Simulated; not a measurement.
Output of an unnamed-code run (abridged):

```
WARN the atoms were moved onto the symmetric positions of the space group found under crystal.symmetry.tolerance 1.0e-5 (fractional …
WARN dft: RAYON_NUM_THREADS=1 ignored (pool sized by the plan → 1); use --threads N
Pseudopotentials: kind: paw
Pseudopotential: Pb, paw, valence charge 14
Pseudopotential: Se, paw, valence charge 16
Crystal: 4 atoms, lattice volume = 381.570 Å³
Basis set: ecut = 420 eV, 7441 PW (Γ)
Bands: 36, of which v1, the nominal top of the filled ones, is band 30 counted from 1 (29 counted from 0)
Symmetry: 12 space group operations
Space group: P-6m2 (ITA 187), of the structure as read, at distance tolerance 7.3e-5 Å
k-points: 10 of 64 (time reversal used)
PAW frozen core: Pb, regenerated for the run's functional, and the local potential with it
PAW frozen core: Se, regenerated for the run's functional, and the local potential with it
Initial density: superposition of atomic densities (neutral atoms: chi_scale 0, normalization atom), corrected by the library's trained network
Initial wavefunctions: pseudopotential atomic-orbital guess
Eigensolver: davidson
Functional: x = slater, c = lda
SCF iter   1: F=—  HF=-33970.632379 eV  |F-HF|=—  |Δ(HF+E_count)|=         —  Δρ=2.98e-3  dr2=1.22e-1  ethr=1.77e-3  ⟨swp⟩=7.7  Hψ=1665  notcnv=0
all-band conjugate gradients solve this SCF's bands
preconditioner: auto → LDOS
SCF iter   2: F=—  HF=-33970.695800 eV  |F-HF|=—  |Δ(HF+E_count)|=   6.34e-2  S|Δr|=    0.00e0  Δρ=4.65e-3  dr2=5.66e-1  ethr=2.03e-4  ⟨swp⟩=2.0  Hψ=690  notcnv=0  defer=10  recentre
SCF iter   3: F=—  HF=-33970.617591 eV  |F-HF|=—  |Δ(HF+E_count)|=   7.82e-2  S|Δr|=    0.00e0  Δρ=1.09e-3  dr2=1.80e-2  ethr=2.03e-4  ⟨swp⟩=2.0  Hψ=598  notcnv=0  defer=10
SCF iter   4: F=—  HF=-33970.615729 eV  |F-HF|=—  |Δ(HF+E_count)|=   1.86e-3  S|Δr|=    0.00e0  Δρ=1.08e-4  dr2=3.88e-5  ethr=3.01e-5  ⟨swp⟩=1.6  Hψ=453  notcnv=0
SCF iter   5: F=—  HF=-33970.615834 eV  |F-HF|=—  |Δ(HF+E_count)|=   1.06e-4  S|Δr|=    0.00e0  Δρ=2.82e-5  dr2=3.94e-6  ethr=6.47e-8  ⟨swp⟩=3.0  Hψ=565  notcnv=0
SCF iter   6: F=—  HF=-33970.615836 eV  |F-HF|=—  |Δ(HF+E_count)|=   1.78e-6  S|Δr|=    0.00e0  Δρ=9.75e-6  dr2=5.83e-7  ethr=6.57e-9  ⟨swp⟩=2.0  Hψ=551  notcnv=0
SCF iter   7: F=-33970.615836 eV  HF=-33970.615836 eV  |F-HF|=1.72e-9  |Δ(HF+E_count)|=   6.87e-8  S|Δr|=    0.00e0  Δρ=2.03e-6  dr2=2.31e-8  ethr=1.67e-10  ⟨swp⟩=11.3  Hψ=1794  notcnv=0
SCF 1 converged in 7 iterations: F = -33970.615836 eV  dr2 = 2.31e-8
SCF converged after 7 iterations
Stability not checked (fill_not_monotonic)
Free energy (F): -33970.615836 eV
Harris-Foulkes:  -33970.615836 eV  (|F-HF|=1.72e-9)
Internal energy: -33970.630975 eV  (E = F + TS)
E sigma→0 (E₀):  -33970.619621 eV
Entropy (-TS):   0.015139 eV (3.785 meV/atom)
Fermi energy:    -1.636184 eV
--- Per-component energies (eV) ---
  E_band       = -1462.087790
  E_kinetic    = 806.006074
  E_local      = -27226.032642  (includes V_loc(G=0)·N_el)
  E_nonlocal   = -469.935054
  E_hartree    = 13064.360449
  E_xc         = -639.198623
  E_vxc        = -455.805439  (∫ρ·V_xc dr)
  E_paw        = -23858.092548  (= ΣΔE_a)
  E_vpaw       = -245.041592  (= ΣTr[D̂ρ^β])
  E_aug_tail   = -0.001101  (compensation charges beyond the density's cutoff)
  E_ewald      = 4347.983173
  E_core_change = 4.279297  (= ΣΔE_core)
  E_smearing   = 0.015139  (= −TS)
  E_closure    = -0.000000  (closes the sum)
  Σ components = -33970.615836   (vs F -33970.615836, Δ=0.00e0)
--- Forces (eV/Å), atoms counted from 1 ---
  atom   1  Pb    -0.00000000    -0.00000000    -1.42253877
  atom   2  Pb    -0.00000000    -0.00000000     1.42253877
  atom   3  Se     0.00000000     0.00000000     1.13660204
  atom   4  Se     0.00000000     0.00000000    -1.13660204
  max |Σ_I F_I| component: 6.48e-17 eV/Å
--- Stress (GPa, compression-positive) ---
       -3.337704      -0.000000       0.000000
        0.000000      -3.337704       0.000000
        0.000000       0.000000      -0.956563
  P = ⅓ Tr σ = -2.5440 GPa (-25.440 kbar)
  The stress holds the Pulay correction. Without it, at fixed plane waves, as pw.x and ABINIT print it: P = -2.5506 GPa
--- Band table (eV; the first three rows and the last of 10) ---
  k-point 0: bands = ["-48.5399", "-48.5399", "-48.5399", "-48.5399", "-48.5112", "-48.5112", "-48.5112", "-48.5112", "-48.5015", "-48.5015", "-18.3962", "-18.2800", "-18.2800", "-18.2181", "-18.2181", "-18.2102", "-18.2102", "-18.1788", "-18.1788", [...]
  k-point 1: bands = ["-48.5399", "-48.5399", "-48.5399", "-48.5399", "-48.5112", "-48.5112", "-48.5112", "-48.5112", "-48.5015", "-48.5015", "-18.3950", "-18.2828", "-18.2803", "-18.2191", "-18.2157", "-18.2127", "-18.2081", "-18.1801", "-18.1789", [...]
  k-point 2: bands = ["-48.5399", "-48.5399", "-48.5399", "-48.5399", "-48.5112", "-48.5112", "-48.5112", "-48.5112", "-48.5015", "-48.5015", "-18.3923", "-18.2898", "-18.2811", "-18.2214", "-18.2190", "-18.2099", "-18.2031", "-18.1829", "-18.1790", [...]
  k-point 9: bands = ["-48.5399", "-48.5399", "-48.5399", "-48.5399", "-48.5112", "-48.5112", "-48.5112", "-48.5112", "-48.5014", "-48.5014", "-18.3874", "-18.2991", "-18.2852", "-18.2263", "-18.2193", "-18.2061", "-18.1996", "-18.1835", "-18.1809", [...]
```

The structure:

```
CELL_PARAMETERS angstrom
      4.69192     0.00000     0.00000
     -2.34596     4.06332     0.00000
      0.00000     0.00000    20.01437
ATOMIC_POSITIONS crystal
  Pb 0.66667 0.33333 0.42001
  Pb 0.66667 0.33333 0.57999
  Se 0.33333 0.66667 0.34975
  Se 0.33333 0.66667 0.65025
```

Question: What input produced this log?

Answer: Other spellings and defaults could give the same log, and not every line can be read from it. The input that was run (DFT, LDA (PW92), plane waves, default PAW files made with PBE):

Input for the unnamed code:
```yaml
# PbSe
crystal:
  lattice:
    - [4.691920, 0.000000, 0.000000]
    - [-2.345960, 4.063322, 0.000000]
    - [0.000000, 0.000000, 20.014372]
  atoms:
    - { symbol: Pb, position: [0.666667, 0.333333, 0.420014] }
    - { symbol: Pb, position: [0.666667, 0.333333, 0.579986] }
    - { symbol: Se, position: [0.333333, 0.666667, 0.349749] }
    - { symbol: Se, position: [0.333333, 0.666667, 0.650251] }
basis:
  ecutwfc: 420.0
kpoints:
  mp_grid: { grid: [8, 8, 1] }
hamiltonian:
  xc: lda
  pseudopotentials: { kind: paw }
scf:
  occupations: { method: methfessel_paxton, width: 0.272 }
output:
  forces: true
  eigenvalues: true
  stress: true
```

The starting cell was generated: these elements placed on a structure prototype, without a prior relaxation; it need not be a known phase or ordering of this composition. Spin-orbit coupling is off. Forces in this geometry exceed 1 eV/Å.

The unnamed code is a first-principles code.
